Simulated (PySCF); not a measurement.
Gas-phase reaction: 2 C3H6 (propylene) + 3 O ⇌ 3 C2H4O (ethylene oxide)

Computed with PySCF and rigid-rotor harmonic-oscillator thermochemistry at 1 bar. 'Table' is the NASA 1993 thermochemical table (part measured, part estimated). † marks an energy on the PBE0/def2-TZVP geometry and frequencies; other levels use their own. CCSD(T) freezes the core. 6-31G* has spherical d functions here. Open shells (unrestricted): O (multiplicity 3); the rest are closed-shell singlets. Spin-orbit splitting is ignored; it lowers the true energy and changes the entropy of O. CCSD(T) isn't extrapolated to the basis-set limit. The table's entry may be an old estimate for C2H4O (ethylene oxide) (not checked at source).

CCSD(T)/def2-TZVPP† gives ΔH°(298 K) = -885.8 kJ.

Q: What does HF/6-31G* give, and where does the table lie?

A: HF/6-31G*: -252.2 kJ. Table: -944.8 kJ.
